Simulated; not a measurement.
# Ti2NOF MXene bilayer (like faces together) in a perpendicular field

Aim: how the Ti2NOF MXene bilayer (like faces together) screens a field along its normal, and what the field does to its bands. A positive field points along +c.

Calculated with an electronic-structure code; plane-wave DFT, PBE-D4, built-in PAW (set soft_1); PAW set soft_1, in the first sound run; inputs show where later runs differ.

Most raw output is cut from this account.

### 1. The starting structure

The cell holds 10 atoms: 2 F, 4 Ti, 2 N and 2 O. Cell: a = 3.029 Å, b = 3.029 Å, c = 54.988 Å, α = 90.0°, β = 90.0°, γ = 120.0°. Regions: layer 1: Ti2NOF MXene, 5 atoms (1 F, 2 Ti, 1 N and 1 O); layer 2: Ti2NOF MXene, 5 atoms (1 F, 2 Ti, 1 N and 1 O). Vacuum lies along c.

### 2. Relaxing the slab

The starting cell is a guess, so the in-plane lattice and the atoms are relaxed first, with the slab cut off from its images along the normal.

Input file input.yaml:

```yaml
crystal:
  lattice:
    - [3.02874, 0.0, 0.0]
    - [-1.51437, 2.6229657815, 0.0]
    - [0.0, 0.0, 54.9882276029]
  atoms:
    - { symbol: F, position: [0.3333333333, 0.6666666667, 0.3909927804] }
    - { symbol: Ti, position: [0.6666666667, 0.3333333333, 0.4090172389] }
    - { symbol: "N", position: [0.0, 0.0, 0.4307502563] }
    - { symbol: Ti, position: [0.3333333333, 0.6666666667, 0.4524832738] }
    - { symbol: O, position: [0.6666666667, 0.3333333333, 0.4736307195] }
    - { symbol: F, position: [0.6666666667, 0.3333333333, 0.6090072196] }
    - { symbol: Ti, position: [0.0, 0.0, 0.5909827611] }
    - { symbol: "N", position: [0.3333333333, 0.6666666667, 0.5692497437] }
    - { symbol: Ti, position: [0.6666666667, 0.3333333333, 0.5475167262] }
    - { symbol: O, position: [0.0, 0.0, 0.5263692805] }
  periodic: [true, true, false]
kpoints:
  mp_grid: { grid: [12, 12, 1] }
hamiltonian:
  xc: pbe
  dispersion: d4
  pseudopotentials: { kind: paw, paw: { folder: soft_1 } }
scf:
  occupations: { method: fermi_dirac, width: 0.05 }
  convergence: { dr2_threshold: 1.0e-09 }
relax:
  f_tol: 0.004
  max_steps: 90
  cell: {}
output:
  write_potential: true
  write_density: true
  volumetric_format: npy
```

Launch:

```sh
> dft run input.yaml --threads 4 --pin off --max-ram 6144MiB --backend cpu --events-out ev --progress --plain --runs-dir out
```

The job ended after 2.7 min (4 threads of Arm Neoverse V1, shared host; peak memory 1 GiB; 10 min of CPU time).

This run has no spin polarisation, although Ti can carry a moment.

Step by step:

```
step  energy less that of the first step (eV)  largest force component (eV/Å)  volume (Å³)
   1                                   0.0000                          3.7664       436.84
   2                                  -1.5725                          1.4210       430.44
   3                                  -1.7413                          0.3614       417.41
   4                                  -1.7644                          0.0838       424.04
   5                                  -1.7651                          0.0346       424.44
   6                                  -1.7653                          0.0181       424.31
   7                                  -1.7653                          0.0019       424.33
  8*                                  -1.7589                          0.0013       424.33
   9                                  -1.7591                          0.0009       424.06
 10*                                  -1.7590                          0.0008       424.06
```

Relaxation steps marked * repeat the geometry before them on a plane-wave basis chosen anew for their cell, so energy and pressure can jump there.

Forces are held to the 6 operations that the run works with; a distortion that breaks them can't arise in this run.

| cell as run | before | after | change |
| --- | --- | --- | --- |
| a (Å) | 3.029 | 2.984 | -1.5 % |
| b (Å) | 3.029 | 2.984 | -1.5 % |

The atoms that moved most (Å, along periodic axes as changes of fractional coordinates times the final cell, across vacuum about the mean position):

```csv
atom,dx,dy,dz,length
Ti2,0.000,0.000,0.369,0.369
Ti7,0.000,0.000,-0.369,0.369
Ti9,0.000,0.000,-0.365,0.365
Ti4,0.000,0.000,0.364,0.364
N8,0.000,0.000,-0.298,0.298
N3,0.000,0.000,0.298,0.298
O5,0.000,0.000,0.145,0.145
O10,0.000,0.000,-0.143,0.143
```

This step gave:

| Quantity | Value |
| --- | --- |
| energy at zero smearing | -13533.8659 eV |

The lattice constant a goes from 3.029 to 2.984 Å.

### 3. Atoms held, field 0

A sawtooth potential applies the field, turning back in the middle of the vacuum. With the dipole correction the typed value is the field outside the slab. The induced dipole is small, so the SCF threshold is tight.

The cell differs from the one that the last finished run ended in (c 54.988 → 29.813 Å).

Input file input.yaml:

```yaml
crystal:
  lattice:
    - [2.9840997128, 0.0, 0.0]
    - [-1.4920498564, 2.5843061587, 0.0]
    - [0.0, 0.0, 29.8129510092]
  atoms:
    - { symbol: F, position: [0.3333333333, 0.6666666667, 0.3018822255] }
    - { symbol: Ti, position: [0.6666666667, 0.3333333333, 0.3445659555] }
    - { symbol: "N", position: [0.0, 0.0, 0.3822592866] }
    - { symbol: Ti, position: [0.3333333333, 0.6666666667, 0.4245514514] }
    - { symbol: O, position: [0.6666666667, 0.3333333333, 0.4562399744] }
    - { symbol: F, position: [0.6666666667, 0.3333333333, 0.6981177745] }
    - { symbol: Ti, position: [0.0, 0.0, 0.6554409055] }
    - { symbol: "N", position: [0.3333333333, 0.6666666667, 0.6177226643] }
    - { symbol: Ti, position: [0.6666666667, 0.3333333333, 0.5753825767] }
    - { symbol: O, position: [0.0, 0.0, 0.5438260675] }
kpoints:
  mp_grid: { grid: [18, 18, 1] }
  band_path:
    path: [[0, 0, 0], [0.5, 0, 0], [0.33333333, 0.33333333, 0], [0, 0, 0]]
    npoints: 16
hamiltonian:
  xc: pbe
  dispersion: d4
  pseudopotentials: { kind: paw, paw: { folder: soft_1 } }
scf:
  occupations: { method: fermi_dirac, width: 0.02585 }
  convergence: { dr2_threshold: 1.0e-10 }
efield:
  axis: 3
  dipole_correction: true
  ramp_position: 0.97
  ramp_width: 0.06
  amplitude: 0
output:
  dos: { projected: true, e_range: [-6, 5] }
  bader: true
  write_potential: true
  write_density: true
  volumetric_format: npy
  elf: true
```

Wall time 48 s (4 threads); peak memory 0.87 GiB; 3.1 min of CPU time.

Numbers from this step:

```yaml
energy_at_zero_smearing: -13533.8769 eV
work_function_upper_face: 4.506 eV
dipole_along_the_normal: 4.20e-5 e·Å
```

Running mean over a fixed 2.5 Å (it still follows the layers) of the planar mean; the ramp of the sawtooth is left out. The electron's electrostatic potential energy less the Fermi level by z:

| z (Å) | electron's electrostatic potential energy less the Fermi level (eV) |
| --- | --- |
| 4 | 4.51 |
| 5 | 4.51 |
| 6 | 4.50 |
| 7 | 4.39 |
| 8 | 1.22 |
| 9 | -4.99 |
| 10 | -10.7 |
| 11 | -11.4 |
| 12 | -11.5 |
| 13 | -9.61 |
| 14 | -3.02 |
| 15 | 1.24 |
| 16 | -4.51 |
| 17 | -10.4 |
| 18 | -11.4 |
| 19 | -11.3 |
| 20 | -10.1 |
| 21 | -3.56 |
| 22 | 2.11 |
| 23 | 4.44 |
| 24 | 4.50 |
| 25 | 4.51 |
| 26 | 4.51 |

The density of states has structure finer than the step of the table below, so its rows give means over 0.2 eV, whole bins alone (the curve runs from -6 to 1.64 eV). Peaks (eV: height): -5.89: 19.1, -5.75: 16.7, -5.26: 22.8, -3.68: 20.0, -3.63: 18.4, 1.17: 21.0, 1.33: 24.8.

The density of states by energy, zero at the Fermi level; means over each step:

energy (eV), density of states (states/eV a cell) and a bar:
```
     -5.8       13.8 #########################
     -5.6        6.1 ###########
     -5.4        5.8 ##########
     -5.2       16.9 ##############################
     -5.0        5.4 ##########
     -4.8        3.7 #######
     -4.6        3.4 ######
     -4.4        1.5 ###
     -4.2        6.5 ############
     -4.0        9.6 #################
     -3.8        7.1 #############
     -3.6       10.6 ###################
     -3.4        5.1 #########
     -3.2        1.6 ###
     -3.0        0.0 
     -2.8        0.0 
     -2.6        0.0 
     -2.4        0.0 
     -2.2        0.0 
     -2.0        0.0 
     -1.8        0.0 
     -1.6        0.0 
     -1.4        0.0 
     -1.2        0.0 
     -1.0        2.5 ####
     -0.8        3.7 #######
     -0.6        3.8 #######
     -0.4        4.7 ########
     -0.2        3.5 ######
      0.0        4.2 #######
      0.2        3.7 #######
      0.4        3.7 #######
      0.6        4.7 ########
      0.8        3.5 ######
      1.0        3.9 #######
      1.2       12.5 ######################
      1.4       15.2 ###########################
```

Projected DOS per atom over height of the atomic layer and energy from the Fermi level. Layers: F Ti N Ti O O Ti N Ti F from below.

Ten even steps from '0' (0.00 states/eV) to '9' (3.32 states/eV), each cell a mean:
```
0909009090
0605005060
0301001030
0301001030
0301001030
0301001030
0301001030
0200000020
0000000000
0000000000
0000000000
0000000000
0000000000
0000000000
0010330100
0021791310
0021971200
0000120000
0010210100
0164554610
0031221300
1063443601
```
Columns: height of the atomic layer (Å) from 9 to 20.8 (not evenly spaced); rows upwards: energy from the Fermi level (eV) from -5.96 to 1.6.

Electronic bands along the path, in eV, zero at the Fermi level:

```
  point  band 39  band 40  band 41  band 42  band 43  band 44  band 45  band 46
      Γ    -3.34    -3.32    -0.06    -0.06    -0.05    -0.05     0.39     0.49
halfway    -3.52    -3.38    -0.73    -0.68     0.70     0.71     0.71     0.71
      M    -3.92    -3.83    -1.07    -1.01     1.12     1.14     1.70     1.70
halfway    -3.67    -3.61    -0.56    -0.55     1.18     1.19     1.22     1.23
      K    -3.72    -3.63     0.37     0.37     0.60     0.60     0.96     0.96
halfway    -3.45    -3.41    -0.28    -0.23    -0.10    -0.08     1.33     1.34
      Γ    -3.34    -3.32    -0.06    -0.06    -0.05    -0.05     0.39     0.49
```

ELF in the ca plane at fractional y = 0.333, with atoms of Ti and O and F within 0.2 Å of it. It is the smooth field of the valence electrons, not physical close to the nuclei.

Ten even steps from '0' (0.00) to '9' (0.84), each cell a mean:
```
00000000011114652242126998300221454224210278
00000000000038885121268789610004888412212698
00000000000058787211278579710005878611212786
00000000000027885121158899610003788412211588
00000000012213542342125887300232343234210258
00000000146631124762111232002576311476212112
00000000257741136872221000003687522687223100
00000000135520114662111343002565211366211013
```
Columns run along c (16.0 Å, from fractional 0.17 to 0.71 of the cell), rows up along a (3.0 Å). Atoms in or near the plane, at fractional coordinates: Ti at (0.34, 0.67), O at (0.46, 0.67), F at (0.70, 0.67), Ti at (0.58, 0.67).

Valence density in the ca plane at fractional y = 0.333, with atoms of Ti and O and F within 0.2 Å of it. It is the smooth field of the valence electrons, not physical close to the nuclei.

Ten steps, logarithmic in the rise over the least value, from '0' (0 e/Å³) to '9' (13 e/Å³), each cell a mean:
```
00000000001124653222224543100123565322222245
00000000000137986321236775200014898521112478
00000000000148996311246885200015898621112489
00000000000137885221235774200014787522112468
00000000001124553222223442100123454322222234
00000000012222223333332211000223222233333211
00000000012322123333332110001233222333333211
00000000012222223332332221000123222233333222
```
Columns run along c (16.0 Å, from fractional 0.17 to 0.71 of the cell), rows up along a (3.0 Å). Atoms in or near the plane, at fractional coordinates: Ti at (0.34, 0.67), O at (0.46, 0.67), F at (0.70, 0.67), Ti at (0.58, 0.67).

Electrostatic potential energy in the ca plane at fractional y = 0.333, with atoms of Ti and O and F within 0.2 Å of it. With pseudopotentials it is smooth inside the atoms' cores, unlike the true potential.

Values in eV, 5 rows by 16 columns, each cell a mean:
```
-30  -9   1  -9  -3   8  -2 -30  -7   1  -4 -10   8   8   8   8
-39 -18   3 -23 -19   8  -9 -40 -16   3 -13 -32   8   8   8   8
-30  -9   1  -9  -3   8  -2 -30  -7   1  -4 -10   8   8   8   8
 -2   1  -6  -6   6   8   4  -1   1  -7  -6   5   8   8   8   8
 -2   1  -6  -6   6   8   4  -1   1  -7  -6   5   8   8   8   8
```
Columns run along c (16.0 Å, from fractional 0.33 to 0.86 of the cell; values clipped at the 3rd and 97th percentile), rows up along a (3.0 Å). Atoms in or near the plane, at fractional coordinates: Ti at (0.34, 0.67), O at (0.46, 0.67), F at (0.70, 0.67), Ti at (0.58, 0.67).

The work function of the upper face is 4.51 eV.

### 4. Single point, field 0.05 V/Å

Edit input.yaml of step 3 so:

```diff
@@ -33,6 +33,4 @@
   ramp_width: 0.06
-  amplitude: 0
+  amplitude: 0.05
 output:
-  dos: { projected: true, e_range: [-6, 5] }
-  bader: true
   write_potential: true
@@ -40,2 +38 @@
   volumetric_format: npy
-  elf: true
```

Wall time 32 s (4 threads); peak memory 0.8 GiB; 2.1 min of CPU time.

The dipole is 0.0258 e·Å.

### 5. Atoms held, field -0.05 V/Å

Edit input.yaml of step 4 so:

```diff
@@ -33,3 +33,3 @@
   ramp_width: 0.06
-  amplitude: 0.05
+  amplitude: -0.05
 output:
```

It took 35 s on 4 threads; peak memory 0.81 GiB.

The dipole is -0.0257 e·Å.

### 6. Single point, field 0.1 V/Å

Edit input.yaml of step 5 so:

```diff
@@ -31,5 +31,5 @@
   dipole_correction: true
-  ramp_position: 0.97
-  ramp_width: 0.06
-  amplitude: -0.05
+  ramp_position: 0.942
+  ramp_width: 0.1161
+  amplitude: 0.1
 output:
```

The job ended after 32 s (4 threads; peak memory 0.81 GiB).

The dipole is 0.0516 e·Å.

### 7. Atoms held, field 0.2 V/Å

Edit input.yaml of step 6 so:

```diff
@@ -33,3 +33,3 @@
   ramp_width: 0.1161
-  amplitude: 0.1
+  amplitude: 0.2
 output:
```

Run time: 32 s. Hardware: 4 threads; peak memory 0.81 GiB.

The dipole is 0.103 e·Å.

### 8. Single point, field 0.3 V/Å

Edit input.yaml of step 7 so:

```diff
@@ -31,6 +31,8 @@
   dipole_correction: true
-  ramp_position: 0.942
-  ramp_width: 0.1161
-  amplitude: 0.2
+  ramp_position: 0.9396
+  ramp_width: 0.1209
+  amplitude: 0.3
 output:
+  dos: { projected: true, e_range: [-6, 5] }
+  bader: true
   write_potential: true
@@ -38 +40,2 @@
   volumetric_format: npy
+  elf: true
```

It took 47 s on 4 threads; peak memory 0.85 GiB.

The dipole is 0.155 e·Å.

### 9. Response, atoms held

This step: plane-wave DFT, PBE-D4, built-in PAW (set soft_1); response to a field along the normal, atoms held; PAW set soft_1.

The dipoles give the slope, and the difference of two potentials shows where the field is screened.

This step gave:

```
equivalent conductor thickness p/(ε₀AE) : 12.10 Å
distance between the outer atoms        : 11.81 Å
```

The dipole of the cell by applied field:

```csv
applied field (V/Å),dipole of the cell (e·Å)
-0.050,-0.0257
0.000,4.2e-5
0.050,0.0258
0.100,0.0516
0.200,0.103
0.300,0.155
```

Local field over the applied field, running mean. From the potentials at -0.05 and 0.05 V/Å; running mean over 2.5 Å. The local field over applied field by z:

```
z (Å)  local field over applied field
  4.5                           1.000
  5.0                           1.000
  5.5                           0.999
  6.0                           0.996
  6.5                           0.986
  7.0                           0.951
  7.5                           0.865
  8.0                           0.739
  8.5                           0.595
  9.0                           0.447
  9.5                           0.295
 10.0                           0.180
 10.5                           0.104
 11.0                          0.0494
 11.5                         0.00739
 12.0                        -0.00611
 12.5                        -0.00605
 13.0                        -0.00214
 13.5                         0.00110
 14.0                         0.00341
 14.5                         0.00517
 15.0                         0.00581
 15.5                         0.00467
 16.0                         0.00272
 16.5                          1.8e-4
 17.0                        -0.00373
 17.5                        -0.00688
 18.0                        -0.00376
 18.5                          0.0199
 19.0                          0.0689
 19.5                           0.129
 20.0                           0.218
 20.5                           0.350
 21.0                           0.503
 21.5                           0.649
 22.0                           0.789
 22.5                           0.904
 23.0                           0.968
 23.5                           0.991
 24.0                           0.998
 24.5                           0.999
 25.0                           1.000
 25.5                           1.000
```

Electrons, planar mean, per unit field. Table of induced electron density by z:

```
z (Å)  induced electron density (e/Å³ per V/Å)
    5                                   7.9e-7
    6                                   1.2e-5
    7                                   1.9e-4
    8                                  0.00211
    9                                  0.00163
   10                                  0.00141
   11                                   3.2e-4
   12                                  -1.4e-4
   13                                   2.1e-6
   14                                  -3.7e-5
   15                                   4.4e-6
   16                                   5.5e-5
   17                                   2.0e-5
   18                                   1.4e-4
   19                                  -5.5e-4
   20                                  -5.3e-4
   21                                 -0.00164
   22                                 -0.00144
   23                                  -1.2e-4
   24                                  -7.1e-6
   25                                  -4.7e-7
```

By hand: between -0.05 and 0.05 V/Å the dipole changes by 0.05158 e·Å, a slope of 0.5158 e·Å²/V. A perfect conductor of thickness t has p = ε₀AEt, so t = 180.95 × 0.5158 / 7.712 = 12.10 Å (e/ε₀ = 180.95 V·Å, A in Å²).

The induced dipole is that of a conductor 12.10 Å thick.

### 10. Relaxing in the field, field 0.1 V/Å

This step: plane-wave DFT, PBE-D4, built-in PAW (set soft_1); PAW set soft_1.

Now the atoms may follow the field. A weak field makes forces of meV/Å to tens of meV/Å, so the force tolerance is set well below the usual one.

Edit input.yaml of step 8 so:

```diff
@@ -17,6 +17,3 @@
 kpoints:
-  mp_grid: { grid: [18, 18, 1] }
-  band_path:
-    path: [[0, 0, 0], [0.5, 0, 0], [0.33333333, 0.33333333, 0], [0, 0, 0]]
-    npoints: 16
+  mp_grid: { grid: [12, 12, 1] }
 hamiltonian:
@@ -31,8 +28,9 @@
   dipole_correction: true
-  ramp_position: 0.9396
-  ramp_width: 0.1209
-  amplitude: 0.3
+  ramp_position: 0.942
+  ramp_width: 0.1161
+  amplitude: 0.1
+relax:
+  f_tol: 0.001
+  max_steps: 60
 output:
-  dos: { projected: true, e_range: [-6, 5] }
-  bader: true
   write_potential: true
@@ -40,2 +38 @@
   volumetric_format: npy
-  elf: true
```

The job ended after 28 s (4 threads; peak memory 0.62 GiB).

Hardly anything moved in the relaxation; the energy changed by under 0.2 meV an atom.

This step gave:

| Property | Result |
| --- | --- |
| energy at zero smearing | -13533.8676 eV |
| dipole along the normal | 0.05419 e·Å |

The relaxation took 4 steps and lowered the energy by 1.2e-4 eV; the largest force on the free atoms ends at 6.6e-4 eV/Å.

The dipole is 0.0542 e·Å.

### 11. Field on, atoms free, field -0.1 V/Å

The opposite sign, again from the field-free geometry; the difference of the two cancels what relaxes without a field.

Edit input.yaml of step 10 so:

```diff
@@ -30,3 +30,3 @@
   ramp_width: 0.1161
-  amplitude: 0.1
+  amplitude: -0.1
 relax:
```

Elapsed: 28 s, on 4 threads; peak memory 0.62 GiB.

Hardly anything moved in the relaxation; the energy changed by under 0.2 meV an atom.

Numbers from this step:

- dipole along the normal: -0.05385 e·Å

The relaxation took 4 steps and lowered the energy by 1.2e-4 eV; the largest force on the free atoms ends at 6.6e-4 eV/Å.

The dipole is -0.0538 e·Å.

[end of part 1 of 2]

[Logs are printed without paths, hosts, clocks, repeated set-up lines and the standing remarks that a program may print on its own settings, such as how far it seeks lower states.]

[Hosts, paths, dates, database ids (printed as entryN), source tags and the programs' standing remarks are cut or masked in the printed files.]

[Maps of the electrostatic potential energy from the program leave out the sawtooth potential of an applied field or a dipole correction, so their vacuum need not be flat; planar profiles and work functions include it.]

[The density of states shown here was stored with 400 of the rows of the run's finer table, so its peaks can read low, often by over a quarter, or be missed, and its means over a window can be off by a tenth or more.]
